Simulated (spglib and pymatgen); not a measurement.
```
CELL_PARAMETERS angstrom
     -2.05435     2.05435     6.90334
      2.05435    -2.05435     6.90334
      2.05435     2.05435    -6.90334
ATOMIC_POSITIONS crystal
  Nd 0.07956 0.07956 0.00000
  Nd 0.82956 0.32956 0.50000
  Si 0.49899 0.49899 0.00000
  Si 0.24899 0.74899 0.50000
  Ni 0.66845 0.66845 0.00000
  Ni 0.41845 0.91845 0.50000
```

Q: Reduce this cell to its standard setting and name the space group.

A: Tetragonal, point group 4mm, Pearson symbol tI12; the primitive cell holds 6 atoms. Sites, in one of the equivalent choices of origin:

Space group I4₁md (No. 109); a = b = 4.1087 Å, c = 13.8067 Å, α = β = γ = 90.00°

```json
[
 {"atom": "Nd", "site": "4a", "symmetry": "2mm.", "x": "0.0000", "y": "0.0000", "z": "0.8296"},
 {"atom": "Si", "site": "4a", "symmetry": "2mm.", "x": "0.0000", "y": "0.0000", "z": "0.2490"},
 {"atom": "Ni", "site": "4a", "symmetry": "2mm.", "x": "0.0000", "y": "0.0000", "z": "0.4184"}
]
```

The structure is the DFT-relaxed one (GGA, GGA+U or r2SCAN) of Materials Project entry mp-1206381. (spglib and pymatgen; tolerance 0.01 Å.)
